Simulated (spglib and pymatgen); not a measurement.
# Bi6P4PbO20: one structure

This cell was written in a non-standard basis with a shifted origin.

```
CELL_PARAMETERS angstrom
     -5.33554     3.81079     4.11277
      8.67218     4.72517    -2.54266
      8.48824     6.48100    -9.37134
ATOMIC_POSITIONS crystal
  Bi 0.28086 0.51084 0.97823
  Bi 0.68986 0.45644 0.85623
  Bi 0.96426 0.85184 0.22363
  Bi 0.36896 0.82484 0.08573
  Bi 0.00646 0.11544 0.61083
  Bi 0.60176 0.14244 0.74873
  O  0.98886 0.75744 0.74083
  O  0.65386 0.00814 0.56163
  O  0.31686 0.95914 0.27283
  O  0.67726 0.67444 0.03933
  O  0.00956 0.10574 0.93923
  O  0.29346 0.29284 0.79513
  O  0.35906 0.51884 0.46553
  O  0.96116 0.86154 0.89523
  O  0.98186 0.20984 0.09363
  O  0.32036 0.90074 0.86303
  O  0.00096 0.40134 0.28273
  O  0.65036 0.06654 0.97143
  O  0.61166 0.44844 0.36893
  O  0.31726 0.26474 0.29383
  O  0.56156 0.95634 0.20323
  O  0.74126 0.42564 0.06063
  O  0.22946 0.54164 0.77383
  O  0.96976 0.56594 0.55173
  O  0.65346 0.70254 0.54063
  O  0.40916 0.01094 0.63123
  P  0.49926 0.18074 0.46413
  P  0.12766 0.37554 0.76683
  P  0.47146 0.78654 0.37033
  P  0.84306 0.59174 0.06763
  Pb 0.98536 0.98364 0.41723
```

Problem. Determine the space group and list the independent atoms.

Solution. Triclinic, point group -1, Pearson symbol aP31; the primitive cell holds 31 atoms. Sites, in one of the equivalent choices of origin:

Space group P-1 (No. 2); a = 7.053 Å, b = 7.740 Å, c = 9.298 Å, α = 107.12°, β = 93.19°, γ = 111.96°

```csv
atom,site,symmetry,x,y,z
Bi,2i,1,0.8064,0.3043,0.3254
Bi,2i,1,0.4390,0.7927,0.0882
Bi,2i,1,0.3315,0.1261,0.5097
P,2i,1,0.0469,0.2699,0.7560
P,2i,1,0.3496,0.4008,0.2585
Pb,1a,-1,0.0000,0.0000,0.0000
O,2i,1,0.1234,0.8258,0.1577
O,2i,1,0.1345,0.2676,0.2832
O,2i,1,0.2140,0.1825,0.7587
O,2i,1,0.6764,0.0939,0.0974
O,2i,1,0.3779,0.6210,0.3129
O,2i,1,0.3566,0.3295,0.0854
O,2i,1,0.5542,0.0279,0.3629
O,2i,1,0.5220,0.3801,0.3559
O,2i,1,0.0483,0.7902,0.4165
O,2i,1,0.1444,0.4996,0.8311
```

Coordinates from mp-505697 of the Materials Project (computed, not measured). By spglib and pymatgen, symprec 0.01 Å.
